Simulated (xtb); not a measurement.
AlCl₂, SMILES [Cl][Al+][Cl], charge +1. All values are semi-empirical tight-binding results from xtb (GFN2-xTB unless named), good for trends rather than for accurate numbers. Coordinates come from a GFN2-xTB optimisation. The spin state was assumed, not searched. The isomer is the one that the SMILES or the coordinates give; other isomers of the formula were not compared.

Optimised geometry:

Bonded distances (Å): Al1–Cl2 1.980, Al1–Cl3 1.980. Angles (°): Cl2–Al1–Cl3 180.0.
Charge +1, spin multiplicity 1.

For metal compounds this method's bond lengths and energies can be far off.

Computed properties:
The point group as xtb finds it is D∞h and the orbital gap is 3.99 eV. The zero-point energy is 2.4 kcal/mol. The G − E(el) at 298.15 K (modified RRHO) is -12.9 kcal/mol.

Computed atomic charges and the Wiberg bond orders between heavy atoms:
charges (e) Al1 0.47, Cl2 0.27, Cl3 0.27. Bond orders Al1–Cl2 1.80, Al1–Cl3 1.80.
